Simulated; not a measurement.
# MgSe: a form to analyse

Here is the system:

```yaml
crystal:
  lattice:
    - [3.80600, 0.00000, 0.00000]
    - [-1.90300, 3.29609, 0.00000]
    - [0.00000, 0.00000, 3.48646]
  atoms:
    - { symbol: Mg, position: [0.00000, 0.00000, 0.00000] }
    - { symbol: Se, position: [0.66667, 0.33333, 0.50000] }
```

Q: Determine the space group and list the independent atoms.

A: Hexagonal, point group -6m2, Pearson symbol hP2; the primitive cell holds 2 atoms. Sites, in one of the equivalent choices of origin:

Space group P-6m2 (No. 187); a = 3.806 Å, b = 3.806 Å, c = 3.486 Å, α = 90.00°, β = 90.00°, γ = 120.00°

| atom | site | symmetry | x | y | z |
|---|---|---|---|---|---|
| Mg | 1a | -6m2 | 0.0000 | 0.0000 | 0.0000 |
| Se | 1f | -6m2 | 0.6667 | 0.3333 | 0.5000 |

Cell and atoms are relaxed ones (PBE, not spin-polarised, no dispersion term). The cell is a decorated prototype, which may or may not be a known phase. By spglib and pymatgen, symprec 0.01 Å.
